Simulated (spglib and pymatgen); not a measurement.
**Sr2CdWO6: one structure**

This cell was written in a non-standard basis with a shifted origin.

```
CELL_PARAMETERS angstrom
     -4.03045     0.99438     4.20349
     -5.34698    -5.08022    -3.92509
      0.38612    -5.32910    -2.52074
ATOMIC_POSITIONS crystal
  Cd 0.99715 0.31649 0.65274
  O  0.99715 0.04885 0.18802
  O  0.99715 0.58413 0.11746
  O  0.99715 0.04885 0.65274
  O  0.46187 0.58413 0.11746
  O  0.53243 0.04885 0.18802
  O  0.99715 0.58413 0.65274
  Sr 0.49715 0.06649 0.65274
  Sr 0.49715 0.56649 0.65274
  W  0.99715 0.81649 0.65274
```

Q: Determine the space group and list the independent atoms.

A: Cubic, point group m-3m, Pearson symbol cF40; the primitive cell holds 10 atoms. Sites, in one of the equivalent choices of origin:

Space group Fm-3m (No. 225); a = 8.3550 Å, b = 8.3550 Å, c = 8.3550 Å, α = 90.00°, β = 90.00°, γ = 90.00°

```tsv
atom	site	symmetry	x	y	z
Sr	8c	-43m	0.2500	0.2500	0.2500
Cd	4b	m-3m	0.5000	0.5000	0.5000
W	4a	m-3m	0.0000	0.0000	0.0000
O	24e	4m.m	0.0000	0.0000	0.2324
```

Coordinates from mp-18903 of the Materials Project (computed, not measured). By spglib and pymatgen, symprec 0.01 Å.
